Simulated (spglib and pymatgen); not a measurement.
# ErCu(WO4)2 in P2/c

Space group P2/c (No. 13); a = 5.082 Å, b = 5.985 Å, c = 10.985 Å, α = γ = 90.00°, β = 114.71°

```json
[
 {"atom": "Er", "site": "2e", "symmetry": "2", "x": "0.0000", "y": "0.3341", "z": "0.2500"},
 {"atom": "Cu", "site": "2f", "symmetry": "2", "x": "0.5000", "y": "0.7161", "z": "0.2500"},
 {"atom": "W", "site": "4g", "symmetry": "1", "x": "0.2378", "y": "0.1690", "z": "0.9890"},
 {"atom": "O", "site": "4g", "symmetry": "1", "x": "0.2687", "y": "0.6390", "z": "0.3635"},
 {"atom": "O", "site": "4g", "symmetry": "1", "x": "0.1617", "y": "0.0896", "z": "0.6107"},
 {"atom": "O", "site": "4g", "symmetry": "1", "x": "0.2165", "y": "0.3657", "z": "0.1122"},
 {"atom": "O", "site": "4g", "symmetry": "1", "x": "0.3394", "y": "0.1146", "z": "0.4028"}
]
```

Task: Generate every atomic position in the conventional cell.

Result: 24 atoms, in fractional coordinates:

| atom | x | y | z |
|---|---|---|---|
| Er | 0.0000 | 0.3341 | 0.2500 |
| Er | 0.0000 | 0.6659 | 0.7500 |
| Cu | 0.5000 | 0.2839 | 0.7500 |
| Cu | 0.5000 | 0.7161 | 0.2500 |
| W | 0.2378 | 0.1690 | 0.9890 |
| W | 0.2378 | 0.8310 | 0.4890 |
| W | 0.7622 | 0.1690 | 0.5110 |
| W | 0.7622 | 0.8310 | 0.0110 |
| O | 0.2687 | 0.3610 | 0.8635 |
| O | 0.2687 | 0.6390 | 0.3635 |
| O | 0.7313 | 0.3610 | 0.6365 |
| O | 0.7313 | 0.6390 | 0.1365 |
| O | 0.1617 | 0.0896 | 0.6107 |
| O | 0.1617 | 0.9104 | 0.1107 |
| O | 0.8383 | 0.0896 | 0.8893 |
| O | 0.8383 | 0.9104 | 0.3893 |
| O | 0.2165 | 0.3657 | 0.1122 |
| O | 0.2165 | 0.6343 | 0.6122 |
| O | 0.7835 | 0.3657 | 0.3878 |
| O | 0.7835 | 0.6343 | 0.8878 |
| O | 0.3394 | 0.1146 | 0.4028 |
| O | 0.3394 | 0.8854 | 0.9028 |
| O | 0.6606 | 0.1146 | 0.0972 |
| O | 0.6606 | 0.8854 | 0.5972 |

Coordinates from mp-17194 of the Materials Project (computed, not measured). Analysis: spglib and pymatgen, 0.01 Å.
